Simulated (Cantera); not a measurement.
Cantera with NASA thermochemical tables; ideal gases at 1 bar, condensed phases pure. Values are per mole of reaction as written; species without (g) are pure solids or liquids, kept so even where they would boil at 1 bar.

Li(g) + F(g) → LiF, with ΔH° = -855.6 kJ and ΔS° = -261.8 J/K at 300 K.

Problem. How far is the shortcut ΔG° ≈ ΔH°(300 K) − T·ΔS°(300 K) from the full temperature-dependent value at 825, 975, 1125, 1275, 1425, 1575 K?

Solution. 
| T (K) | shortcut (kJ) | full (kJ) | difference (kJ) | difference in log10 K | condensed phases |
|---|---|---|---|---|---|
| 825 | -639.6 | -640.9 | 1.3 | -0.08 | LiF(s) |
| 975 | -600.3 | -602.8 | 2.4 | -0.13 | LiF(s) |
| 1125 | -561.1 | -565.1 | 4.1 | -0.19 | LiF(l) |
| 1275 | -521.8 | -531.4 | 9.6 | -0.40 | LiF(l) |
| 1425 | -482.5 | -498.1 | 15.6 | -0.57 | LiF(l) |
| 1575 | -443.2 | -465.2 | 21.9 | -0.73 | LiF(l) |
The shortcut ignores heat capacities and the phase changes listed.
